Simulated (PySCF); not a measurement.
Gas-phase reaction: GeH2F2 ⇌ GeH2 + 2 F

Energies from PySCF (xtb for GFN2), thermal terms from the rigid-rotor harmonic-oscillator model, ideal gas at 1 bar. † marks an energy on the PBE0/def2-TZVP geometry and frequencies; other levels use their own. 6-31G* has spherical d functions here. Open shells (unrestricted): F (multiplicity 2, electronic degeneracy 6); the rest are closed-shell singlets. GFN2 has no spin-polarisation term. Spin-orbit splitting is ignored; it lowers the true energy and changes the entropy of F. B3LYP is the form with VWN-RPA correlation. Ge: all electrons, no relativistic terms. GeH2F2, GeH2: computed as isolated molecules; such fragments, hydroxides, amides, oligomers or adducts are transient or little studied in the gas. The harmonic model lacks anharmonicity and excited electronic states, which grow with temperature; levels with a mode under 35 cm⁻¹ are left out.

```csv
level,"ΔE electronic, kJ","ΔH°(298 K), kJ","ΔS°(298 K), J/K","ΔG°(800 K), kJ"
B3LYP/6-31G*,943,927,264,713
B3LYP/def2-TZVP†,955,939,264,726
GFN2-xTB,882,869,256,663
HF/6-31G*,696,679,266,463
PBE/def2-SVP,1010,994,263,782
PBE/def2-TZVP†,1005,989,264,775
PBE0/def2-TZVP,968,952,264,738
r2SCAN/def2-TZVP†,998,983,264,769
LDA/def2-TZVP†,1165,1149,264,936
```
ΔH° is lowest at HF/6-31G* and highest at LDA/def2-TZVP†. No reference value is set beside these.
